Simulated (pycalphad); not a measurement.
An equivalent pycalphad script:

```python
from pycalphad import Database, equilibrium, calculate, variables as v
import numpy as np
db = Database('COST507.tdb')
comps = ['MG', 'AL', 'CR', 'VA']
phases = ['AL11CR2', 'AL13CR2', 'AL4CR', 'AL8CR5_H', 'AL8CR5_L', 'AL9CR4_H', 'AL9CR4_L', 'ALCR2', 'ALMG_BETA', 'ALMG_EPS', 'ALMG_GAMMA', 'BCC_A2', 'FCC_A1', 'HCP_A3', 'LIQUID']
eq = equilibrium(db, comps, phases, {v.X('AL'): 0.0113, v.X('CR'): 0.0139, v.T: np.arange(1650, 349, -40), v.P: 101325, v.N: 1}, output=['HM', 'SM'])
```

Computed with pycalphad from the COST 507 light-alloy database (1999), at 1 atm. No gas phase is included, though pure Mg would boil below 1650 K. The database dates from 1999; later assessments differ in places, in temperatures and in the compounds included. Not assessed as a whole: an extrapolation from subsystems, which can miss ternary compounds. Amounts are mole fractions of atoms. Kinetics are ignored, which matters at the lower temperatures.

Results at three of the temperatures:

```
T = 1210.00 K, P = 101325 Pa, N = 1 mol of atoms
G = -64150 J/mol, H = 35756 J/mol, S = 82.57 J/(mol K)  (SER reference)
chemical potentials (J/mol): Mg -63871, Al -103964, Cr -51328
phase             fraction      x(Mg)      x(Al)      x(Cr)
LIQUID              0.9841     0.9906     0.0093   9.01e-05
BCC_A2              0.0159   0.000105     0.1324     0.8675
```

```
T = 1010.00 K, P = 101325 Pa, N = 1 mol of atoms
G = -48240 J/mol, H = 28876 J/mol, S = 76.35 J/(mol K)  (SER reference)
chemical potentials (J/mol): Mg -47947, Al -83645, Cr -40000
phase             fraction      x(Mg)      x(Al)      x(Cr)
LIQUID              0.9834     0.9913     0.0087      1e-05
BCC_A2              0.0166   0.000125     0.1653     0.8345
```

```
T = 890.00 K, P = 101325 Pa, N = 1 mol of atoms
G = -39563 J/mol, H = 16543 J/mol, S = 63.04 J/(mol K)  (SER reference)
chemical potentials (J/mol): Mg -39312, Al -66129, Cr -35556
phase             fraction      x(Mg)      x(Al)      x(Cr)
HCP_A3              0.9802     0.9945     0.0055   2.06e-05
ALCR2               0.0124       none     0.3333     0.6667
BCC_A2              0.0074   0.000187     0.2448     0.7550
```

Changes of the phase set, refined by bisection:

```
T (K)        phases above            phases below
-----  ------------------  ----------------------
918.2        bcc + liquid      bcc + hcp + liquid
911.1  bcc + hcp + liquid       ALCR2 + bcc + hcp
861.5   ALCR2 + bcc + hcp             ALCR2 + hcp
712.6         ALCR2 + hcp  AL8CR5_L + ALCR2 + hcp
```

Database names, with the compositions (at.%) that they take in these runs: ALCR2: Cr 67 Al 33; AL8CR5_L: Al 62 Cr 38. BCC_A2 is bcc; HCP_A3 is hcp. An entry "none" or "no" means that the model of the phase leaves that element out.
